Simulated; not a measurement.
Consider the energy of the reaction as written. Reaction: cell B + 12 C (graphite) → cell A. The sign is products less reactants.

Cell A: a slab of composition Cu2C12I2, 16 atoms, hexagonal cell of 4.26 Å (15.7 Å²), symmetry P-3m1, 10.8 Å thick under 16 Å of vacuum, in-plane vectors held at the given values, so it may be strained; planes from bottom to top: C6 | I | Cu × 2 | I | C6; a model cell; spin state with PBE: run without spin, k-point mesh 8×8×1.
```xyz
16
Lattice="4.2608 0.0000 0.0000 -2.1304 3.6900 0.0000 0.0000 0.0000 26.7200" Properties=species:S:1:pos:R:3 pbc="T T T"
C      0.7103     1.2304     7.9528
C      1.4207    -0.0001     7.9528
C      2.8401    -0.0001     7.9528
C      1.4200     2.4597     7.9528
C     -1.4200     2.4597     7.9528
C     -0.7103     1.2304     7.9528
I      0.0000     0.0000    11.5099
Cu     2.1304     1.2300    12.6158
Cu     0.0000     0.0000    14.1042
I      2.1304     1.2300    15.2101
C      0.7097     1.2301    18.7672
C      1.4201    -0.0004    18.7672
C      2.8407    -0.0004    18.7672
C      1.4200     2.4603    18.7672
C     -1.4200     2.4603    18.7672
C     -0.7097     1.2301    18.7672
```

Cell B: a slab of composition Cu2I2 built on CuI (zinc blende, F-43m) (111), with 3 atoms on that crystal's sites, 4 atoms, hexagonal cell of 4.22 Å (15.4 Å²), symmetry P-3m1, 3.8 Å thick under 16 Å of vacuum, in-plane vectors held at the crystal's; planes from bottom to top: I | Cu × 2 | I; spin state with PBE: run without spin, k-point mesh 8×8×1.
```xyz
4
Lattice="4.2210 0.0000 0.0000 -2.1105 3.6555 0.0000 0.0000 0.0000 19.4878" Properties=species:S:1:pos:R:3 pbc="T T T"
I      0.0000     0.0000     7.8664
Cu     2.1105     1.2185     9.0335
Cu     0.0000     0.0000    10.4542
I      2.1105     1.2185    11.6213
```

Reference: C (graphite, P6₃/mmc), 4 atoms in the cell, k-point mesh 18×18×6 on the run's own vectors. Conventional cell: a = b = 2.4650 Å, c = 6.7419 Å, α = β = 90.00°, γ = 120.00°.

Computed with an electronic-structure code (plane waves, PAW), the program's default PAW set, cutoff 420 eV, 500 eV for r2SCAN. The structures are at rest with PBE+D3(BJ), within the held lattices; other levels are single points on them. HSE06 runs on coarser k-point meshes, mended by the PBE difference between the two meshes. Some cells are metallic or hold partly filled levels, where a hybrid on a coarse mesh is less sure. Neutral cells; Fermi-Dirac smearing of at most 0.05 eV in the solids, energies taken to zero width. The lattices are those relaxed with PBE+D3(BJ) or held as stated, so at other levels the solids can be strained, which adds to the spread. A dispersion term (D3(BJ), or D4 for r2SCAN) was computed beside these levels and is taken off wherever the name lacks it. Static lattices, no vibrational contributions. No structure search was made; lower ones may exist. The runs are scalar-relativistic, without spin-orbit coupling. No Hubbard U is applied. Values are for these cell sizes. Cell A has symmetry P-3m1 and got no random move, so less symmetric positions, which may lie lower, weren't tried. Cell B has symmetry P-3m1 and got no random move, so less symmetric positions, which may lie lower, weren't tried.

Task: Estimate the value that PBE returns for this input.

Result: -0.03 eV, for cell B + 12 C (graphite) → cell A.

Task: What do the other levels give, and how wide is the spread?

Result: 
| Level | value (eV) | less PBE |
|---|---|---|
| PBE+D3(BJ) | 0.22 | 0.25 |
| r2SCAN | 0.12 | 0.15 |
| r2SCAN+D4 | 0.28 | 0.31 |
| HSE06 | -0.03 | 0.00 |

The levels span 0.31 eV, from PBE (-0.03) to r2SCAN+D4 (0.28).

The program is a code for electronic structure.
